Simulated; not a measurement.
Gas-phase reaction in SMILES: c1ccncc1 + H+ → c1cc[nH+]cc1
Structures are relaxed separately at B3LYP-D3(BJ)/def2-TZVP. Unstable Hartree-Fock reference: c1ccncc1.

Quantity: proton affinity (electronic energy difference), positive where the reaction releases energy, in kcal/mol. Correlated levels leave the core frozen unless marked. No spin-orbit coupling. Non-relativistic. Basis-set limits of correlation are two-point, X^-3; Hartree-Fock from the larger set. The bracket is a focal-point correction in the basis named.

```json
[
 {"level": "BLYP-D3(BJ)/def2-TZVPD", "program": "unnamed code + dftd3", "proton affinity (kcal/mol)": "230.9"},
 {"level": "r2SCAN-D3(BJ)/def2-TZVPD", "program": "unnamed code + dftd3", "proton affinity (kcal/mol)": "231.3"},
 {"level": "r2SCANh-D4/def2-TZVPD", "program": "unnamed code + dftd4", "proton affinity (kcal/mol)": "231.2"},
 {"level": "r2SCAN0/def2-TZVPD", "program": "unnamed code", "proton affinity (kcal/mol)": "231.6"},
 {"level": "HSE06-D4/def2-TZVPD", "program": "unnamed code + dftd4", "proton affinity (kcal/mol)": "231.3"},
 {"level": "LC-wPBE-D3(BJ)/def2-TZVPD", "program": "unnamed code + dftd3", "proton affinity (kcal/mol)": "232.9"},
 {"level": "B2PLYP/def2-TZVPD", "program": "unnamed code", "proton affinity (kcal/mol)": "?"},
 {"level": "CCSD/cc-pVDZ", "program": "unnamed code", "proton affinity (kcal/mol)": "?"},
 {"level": "RI-MP2/CBS(cc-pVTZ,cc-pVQZ)+[CCSD(T)-MP2]/cc-pVDZ", "program": "unnamed code", "proton affinity (kcal/mol)": "?"}
]
```

Q: Fill in the missing entries.

A: 
- B2PLYP/def2-TZVPD, proton affinity (kcal/mol): 229.6
- CCSD/cc-pVDZ, proton affinity (kcal/mol): 233.5
- RI-MP2/CBS(cc-pVTZ,cc-pVQZ)+[CCSD(T)-MP2]/cc-pVDZ, proton affinity (kcal/mol): 229.7
